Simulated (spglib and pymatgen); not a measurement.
SnMo₃: one structure

```cif
data_Mo6Sn2
_chemical_formula_sum 'Sn2 Mo6'
_space_group_name_H-M_alt 'Pm-3n'
_space_group_IT_number 223
_space_group_name_Hall '-P 4n 2 3'
_cell_length_a 5.09989
_cell_length_b 5.09989
_cell_length_c 5.09989
_cell_angle_alpha 90.000
_cell_angle_beta 90.000
_cell_angle_gamma 90.000
loop_
_atom_site_label
_atom_site_type_symbol
_atom_site_symmetry_multiplicity
_atom_site_Wyckoff_symbol
_atom_site_fract_x
_atom_site_fract_y
_atom_site_fract_z
_atom_site_occupancy
Sn1 Sn 2 a 0.00000 0.00000 0.00000 1
Mo1 Mo 6 c 0.00000 0.50000 0.25000 1
```

Problem. List the strongest reflections for Cu Kα radiation (λ = 1.54184 Å).

Solution. Simulated powder pattern, Cu Kα, λ = 1.54184 Å (kinematic, ideal powder, no thermal factors, no anomalous dispersion; the 30 strongest lines at most, above 1 %, up to 2θ = 90°):

```csv
2θ (°),d (Å),I/Imax (%),hkl
24.69,3.606,1.9,(110)
35.19,2.550,43,(200)
39.51,2.281,100,(210)
43.47,2.082,93,(211)
63.15,1.472,6.3,(222)
66.05,1.414,21,(320)
68.89,1.363,46,(321)
74.41,1.275,17,(400)
85.07,1.140,13,(420)
87.69,1.113,20,(421)
```

Structure: Materials Project mp-30788, relaxed with DFT. Analysis: spglib and pymatgen, 0.01 Å.
